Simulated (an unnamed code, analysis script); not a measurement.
# CrBr2: E(q) by the generalised Bloch theorem

Does a spiral lie below the collinear start of CrBr2, and how stiff are the moments?

Calculated with the unnamed code; PBE, PAW set soft_2.

This is a report of a sequence of runs, with most program output left out.

## 1. Starting point

Symmetry: C2/m, No. 12, monoclinic system. Conventional cell: a = 7.489 Å, b = 3.662 Å, c = 6.507 Å, α = 90.00°, β = 96.41°, γ = 90.00°. Cr has 6 Br at 2.55 to 3.20 Å nearest. Nearest to Br lie 3 Cr at 2.55 to 3.20 Å. Farther neighbours and most contacts between anions are not listed.

The cell comes from the Materials Project, a database of computed structures, and the real compound, where it exists, may take another one.

## 2. The collinear state

The work starts on two spin channels, which tell the size of the moments.

File input.yaml:

```yaml
crystal:
  lattice:
    - [3.744669, -1.831055, 0.0]
    - [3.744669, 1.831055, 0.0]
    - [-0.726847, 0.0, 6.465946]
  atoms:
    - { symbol: Cr, position: [0.0, 0.0, 0.0], spin: 3.0 }
    - { symbol: Br, position: [0.645774, 0.645774, 0.233228] }
    - { symbol: Br, position: [0.354226, 0.354226, 0.766772] }
magnetization:
  spin_polarized: true
kpoints:
  mp_grid: { grid: [8, 8, 4] }
hamiltonian:
  xc: pbe
scf:
  occupations: { method: fermi_dirac, width: 0.05 }
  max_iter: 120
  convergence: { dr2_threshold: 1.0e-08 }
output:
  write_density: true
  write_potential: true
  elf: true
  volumetric_format: npy
```

The run is started by

```
$ dft run input.yaml --threads 1 --pin off --max-ram 2048MiB --backend cpu --events-out ev --progress --plain --runs-dir out
```

The job ended after 17 s (1 thread of Arm Neoverse V2, shared host; peak memory 0.51 GiB).

Spin moment in the atom's sphere by atom:

| atom | spin moment in the atom's sphere (μB) |
| --- | --- |
| Cr1 | 3.51 |
| Br2 | -0.02 |
| Br3 | -0.02 |

Tables count atoms from 1; parts of the log count from 0.

The run ends ferromagnetic, with a net moment of 4 μB a cell. With one Cr atom carrying the moment, parallel order of its images is forced by the cell, not found.

Spin density in the ac plane of the conventional cell at fractional y = 0.000, with atoms of Cr and Br within 0.2 Å of it.

Ten even steps from '0' (0.0 e/Å³) to '9' (4.7 e/Å³), each cell a mean:
```
730000000000000000026
210000000000000000012
000000000000000000000
000000000000000000000
000000000000000000000
000000000000000000000
000000000000000000000
000000000000000000000
000000000000000000000
000000000000000000000
000000000000000000000
000000000000000000000
000000000000000000000
000000000000000000000
000000000000000000000
100000000000000000000
420000000000000000013
941000000000000000027
```
Columns run along a (7.5 Å), rows up along c (6.5 Å), edges of the conventional cell, whose origin can differ from the input's. Atoms in or near the plane, at fractional coordinates: Cr at (0.00, 0.00), Br at (0.65, 0.23), Br at (0.35, 0.77).

Valence density in the ac plane of the conventional cell at fractional y = 0.000, with atoms of Cr and Br within 0.2 Å of it. It is the smooth field of the valence electrons, not physical close to the nuclei.

Ten steps, logarithmic in the rise over the least value, from '_' (0 e/Å³) to '@' (19 e/Å³), each cell a mean:
```
@@##--..__......::....______________::**%%
**==......::::----::....____________..==**
::..__....--==--==--::..____________....::
______..::----::--==--..__________________
______..::----::--==::..__________________
________::--======--::____________________
________..::------::..____________________
__________........________________________
__________________________________________
____________________________..____________
______________________....::::::..________
____________________..::--------::..______
____________________..--==----==--..______
____________________::----..::==--..______
......______________::--------==::..____..
==--....____________..----==----::......--
%%**--..____________..::::::::....__..==##
@@%%==..____________..........______::**@@
```
Columns run along a (7.5 Å), rows up along c (6.5 Å), edges of the conventional cell, whose origin can differ from the input's. Atoms in or near the plane, at fractional coordinates: Cr at (0.00, 0.00), Br at (0.65, 0.23), Br at (0.35, 0.77).

ELF in the ac plane of the conventional cell at fractional y = 0.000, with atoms of Cr and Br within 0.2 Å of it. It is the smooth field of the valence electrons, not physical close to the nuclei.

Ten even steps from '0' (0.00) to '9' (0.92), each cell a mean:
```
973113666521111001269
642137888863100001146
221269855885100000112
111489401786200000111
001599402896200000000
001589868985100000000
001479999973000000000
000147888630000000000
000012444200011100000
000000000002566531000
000000000037899874100
000000000269999996200
000000000489734897300
000000001488401797200
111100001478513895211
431100000268878973123
863100000136788741247
984111122112454311269
```
Columns run along a (7.5 Å), rows up along c (6.5 Å), edges of the conventional cell, whose origin can differ from the input's. Atoms in or near the plane, at fractional coordinates: Cr at (0.00, 0.00), Br at (0.65, 0.23), Br at (0.35, 0.77).

Each spiral starts from these moments, tilted 90° from the rotation axis z (a flat spiral); sizes are free, while the program holds flat spirals in their plane. Spin–orbit coupling is switched off, so the energy does not depend on how the axis lies in the crystal. The folder named start holds the saved collinear state, from which each run begins.

## 3. q = (0, 0, 0)

The reference is the same input at q = 0, so that basis and exchange-correlation form match those at other q. Every q is chosen so that q/2 is a mesh vector: every spiral then samples the k-points of q = 0, and much mesh noise cancels.

input.yaml, the sections that differ from step 2:

```yaml
crystal:
  lattice:
    - [3.744669, -1.831055, 0.0]
    - [3.744669, 1.831055, 0.0]
    - [-0.726847, 0.0, 6.465946]
  atoms:
    - { symbol: Cr, position: [0.0, 0.0, 0.0], spin: 3.51, spin_axis: [1.0, 0.0, 0.0] }
    - { symbol: Br, position: [0.645774, 0.645774, 0.233228] }
    - { symbol: Br, position: [0.354226, 0.354226, 0.766772] }
basis:
  ecutwfc: 420.0
magnetization:
  noncollinear: true
  spin_spiral: { q: [0.0, 0.0, 0.0] }
checkpoint:
  read: start
# kpoints, hamiltonian, scf: as in step 2
# output: removed
```

Run time: 37 s. Hardware: 1 thread; peak memory 0.69 GiB.

The largest moment is 3.51 μB, against 3.51 μB in the collinear run.

## 4. q = (-0.75, -0.25, 0)

Only q changes. The cell stays that of the crystal, since the generalised Bloch theorem carries the rotation from cell to cell.

input.yaml: that of step 3 with these lines changed.

```diff
@@ -21,3 +21,3 @@
   noncollinear: true
-  spin_spiral: { q: [0.0, 0.0, 0.0] }
+  spin_spiral: { q: [-0.75, -0.25, 0.0] }
 checkpoint:
```

Wall time 96 s (1 thread); peak memory 0.94 GiB.

The energy of the cell lies 23.9 meV below that at q = 0, and the largest moment is 3.47 μB against 3.51 μB.

## 5. q = (-0.5, -0.5, 0)

input.yaml: that of step 4 with these lines changed.

```diff
@@ -21,3 +21,3 @@
   noncollinear: true
-  spin_spiral: { q: [-0.75, -0.25, 0.0] }
+  spin_spiral: { q: [-0.5, -0.5, 0.0] }
 checkpoint:
```

Wall time 52 s (1 thread); peak memory 0.72 GiB.

The energy of the cell lies 18.6 meV below that at q = 0, and the largest moment is 3.49 μB against 3.51 μB.

## 6. q = (-0.25, -0.25, 0)

input.yaml: that of step 5 with these lines changed.

```diff
@@ -21,3 +21,3 @@
   noncollinear: true
-  spin_spiral: { q: [-0.5, -0.5, 0.0] }
+  spin_spiral: { q: [-0.25, -0.25, 0.0] }
 checkpoint:
```

Wall time 52 s (1 thread); peak memory 0.71 GiB.

The energy of the cell lies 9.11 meV below that at q = 0, and the largest moment is 3.50 μB against 3.51 μB.

## 7. q = (0, 0, 0.5)

input.yaml: that of step 6 with these lines changed.

```diff
@@ -21,3 +21,3 @@
   noncollinear: true
-  spin_spiral: { q: [-0.25, -0.25, 0.0] }
+  spin_spiral: { q: [0.0, 0.0, 0.5] }
 checkpoint:
```

Elapsed: 58 s, on 1 thread; peak memory 0.71 GiB.

The energy of the cell lies 0.398 meV above that at q = 0, and the largest moment is 3.51 μB against 3.51 μB.

2 more runs differ from these in the same keys alone and are tabled below.

## 8. Side runs that gave no result

| changed | outcome |
| --- | --- |
| hamiltonian.hubbard | cut off at the time limit |

## 9. Analysis

| q (reciprocal lattice) | path length (1/Å) | E(q) − E(0) (meV a magnetic atom) | \|m\| Cr no. 1 (μB) |
| --- | --- | --- | --- |
| (0, 0, 0) | 0.000 | 0.00 | 3.51 |
| (-0.25, 0.25, 0) | 0.858 | -23.86 | 3.47 |
| (-0.5, 0, 0) | 1.280 | -24.52 | 3.47 |
| (-0.75, -0.25, 0) | 1.702 | -23.86 | 3.47 |
| (-0.5, -0.5, 0) | 2.560 | -18.60 | 3.49 |
| (-0.25, -0.25, 0) | 2.982 | -9.11 | 3.50 |
| (0, 0, 0) | 3.404 | 0.00 | 3.51 |
| (0, 0, 0.5) | 3.890 | 0.40 | 3.51 |

## 10. Outcome

| Quantity | Value |
| --- | --- |
| lowest point of the path | q = (-0.5, 0, 0), -24.5 meV a magnetic atom from q = 0 |
| highest point | 0.398 meV a magnetic atom |

The state at q = (-0.5, 0, 0) lies 24.5 meV a magnetic atom below the ferromagnetic start, so that start is not the lowest state; a flat spiral with q made of halves, on one magnetic atom a cell, is a collinear order of a doubled cell. The moments change by at most 1 % from their size at q = 0, so they are well localised. No spin model is given, since the independent points are too few for the number of shells that the script fitted. The 7 spiral runs took 7.4 min of wall time, added up. Without a U, semilocal functionals delocalise the d or f electrons of such compounds, which shrinks moments, overestimates superexchange, narrows or closes the gap and can change the order.

[Logs and program files are shortened in this print: banners, set-up blocks, solver, clock and traceback lines can be left out without a mark of their own.]

[Logs are printed without paths, hosts, clocks, repeated set-up lines and the standing remarks that a program may print on its own settings, such as how far it seeks lower states.]

[Hosts, paths, dates, database ids (printed as entryN), source tags and the programs' standing remarks are cut or masked in the printed files.]
